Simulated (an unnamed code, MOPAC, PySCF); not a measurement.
Potential energy curve for NaH, singlet.

Levels: PM7, restricted, heats of formation (MOPAC); UKS-B3LYP/6-311+G** = PySCF with unrestricted B3LYP/6-311+G**, spherical d; RKS-LDA (SVWN5)/6-31G* = restricted LDA (SVWN5)/6-31G*, spherical d (PySCF 2.14.0); FCI = full CI/def2-TZVP, frozen core (unnamed code).

Energies relative to the lowest point of each curve near equilibrium, in eV; the last columns give the difference from FCI:

| R / Å | PM7 | UKS-B3LYP/6-311+G** | RKS-LDA (SVWN5)/6-31G* | FCI | PM7 − FCI | UKS-B3LYP/6-311+G** − FCI | RKS-LDA (SVWN5)/6-31G* − FCI |
|---|---|---|---|---|---|---|---|
| 1.42 | 0.067 | 0.923 | 0.873 | 1.045 | -0.978 | -0.122 | -0.172 |
| 1.52 | 0.000 | 0.501 | 0.474 | 0.583 | -0.583 | -0.082 | -0.109 |
| 1.61 | 0.068 | 0.255 | 0.240 | 0.309 | -0.241 | -0.054 | -0.069 |
| 1.68 | 0.187 | 0.131 | 0.122 | 0.167 | 0.020 | -0.036 | -0.045 |
| 1.76 | 0.376 | 0.045 | 0.040 | 0.065 | 0.312 | -0.020 | -0.024 |
| 1.84 | 0.609 | 0.005 | 0.004 | 0.012 | 0.597 | -0.007 | -0.008 |
| 1.89 | 0.771 | 0.000 | 0.000 | 0.000 | 0.771 | 0.000 | 0.000 |
| 1.95 | 0.978 | 0.009 | 0.010 | 0.002 | 0.977 | 0.008 | 0.009 |
| 2.03 | 1.269 | 0.043 | 0.046 | 0.027 | 1.243 | 0.017 | 0.019 |
| 2.07 | 1.419 | 0.068 | 0.071 | 0.047 | 1.372 | 0.021 | 0.024 |
| 2.22 | 1.988 | 0.193 | 0.196 | 0.157 | 1.831 | 0.036 | 0.039 |
| 2.39 | 2.619 | 0.374 | 0.377 | 0.322 | 2.297 | 0.052 | 0.055 |
| 2.57 | 3.241 | 0.587 | 0.588 | 0.518 | 2.723 | 0.069 | 0.070 |
| 2.85 | 4.079 | 0.919 | 0.922 | 0.825 | 3.254 | 0.095 | 0.097 |
| 3.13 | 4.753 | 1.190 | 1.235 | 1.101 | 3.651 | 0.088 | 0.133 |
| 3.41 | 5.356 | 1.393 | 1.516 | 1.327 | 4.029 | 0.066 | 0.188 |
| 3.72 | 5.596 | 1.558 | 1.786 | 1.509 | 4.087 | 0.049 | 0.277 |
| 4.22 | 5.892 | 1.732 | 2.135 | 1.671 | 4.221 | 0.061 | 0.464 |
| 4.69 | 6.108 | 1.829 | 2.378 | 1.734 | 4.375 | 0.095 | 0.644 |
| 5.17 | 6.288 | 1.888 | 2.559 | 1.759 | 4.530 | 0.130 | 0.800 |
| 5.69 | 6.449 | 1.925 | 2.698 | 1.768 | 4.681 | 0.157 | 0.929 |
| 6.56 | 6.664 | 1.950 | 2.835 | 1.772 | 4.891 | 0.177 | 1.062 |
| 7.61 | — | 1.952 | 2.906 | 1.773 | — | 0.179 | 1.134 |

PM7 is furthest from FCI at 6.56 (4.891 eV, above); its mean absolute difference over the points is 2.348 eV.

UKS-B3LYP/6-311+G** is furthest from FCI at 7.61 (0.179 eV, above); its mean absolute difference over the points is 0.070 eV.

RKS-LDA (SVWN5)/6-31G* is furthest from FCI at 7.61 (1.134 eV, above); its mean absolute difference over the points is 0.277 eV.

A dash means that the run gave no value there, or that the column was ended at a point which the program doubted or which failed a test of continuity chosen for this set; such a test can also cut sound points.

The restricted form behind PM7, RKS-LDA (SVWN5)/6-31G* keeps the bonding electrons paired and can't separate into open-shell fragments. The unrestricted determinant behind UKS-B3LYP/6-311+G** is spin-contaminated at 2.85 to 7.61 Å (<S²> up to 1.0, against 0.00 for a pure singlet).
